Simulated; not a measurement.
# A series of runs on the (110) slab of CuAu (cut from a parent of space group no. 123; 8 atoms in the cell)

```
AuCu
1.0
    3.64035     0.00000     0.00000
    0.00000     4.09762     0.00000
    0.00000     0.00000    20.04720
Cu Au
4 4
Direct
  0.50000   0.25000   0.34918
  0.50000   0.75000   0.44972
  0.50000   0.25000   0.55028
  0.50000   0.75000   0.65082
  0.00000   0.75000   0.34918
  0.00000   0.25000   0.44972
  0.00000   0.75000   0.55028
  0.00000   0.25000   0.65082
```

Base run A: PBE, self-consistent single point.

Its settings: kpoints.mp_grid.grid = 6 5 1; hamiltonian.xc = pbe; hamiltonian.pseudopotentials = {kind: paw} (the program's default PAW files); scf.occupations.method = cold; scf.occupations.width = 0.2 eV.

The starting cell comes from a database of computed structures (which also holds hypothetical and non-ambient phases and stackings), without a prior relaxation at this level. The slab is cut from that crystal, and its faces are unrelaxed. Its lattice was rescaled in the plane by a random factor within 2.5 % of one. Spin polarisation is off.

ΔF is the free energy per atom less that of run A. 

| run | scf.mixing.algorithm, scf.mixing.beta | ΔF (meV/atom) | largest force (eV/Å) | iterations |
|---|---|---|---|---|
| A | default (the program chose MSR1), default | 0.00 | 0.304 | 9 |
| B | broyden, 0.02 | 0.00 | 0.303 | 17 |
| C | broyden, 0.05 | 0.00 | 0.304 | 14 |
| D | broyden, 0.1 | 0.00 | 0.304 | 12 |
| E | broyden, 0.2 | 0.00 | 0.304 | 11 |
| F | broyden, 0.3 | 0.00 | 0.304 | 10 |
| G | broyden, 0.5 | 0.00 | 0.304 | 9 |
| H | broyden, 0.7 | 0.00 | 0.304 | 9 |
| I | broyden, 0.9 | 0.00 | 0.303 | 9 |
| J | broyden, 1 | 0.00 | 0.303 | 9 |

Runs B, C, D, E, F, G, H, I, J gave the same state as A (within 1 meV/atom). The fewest iterations to that state were 9 (A, G, H, I, J); the most were 17.

Keys are those of the program.
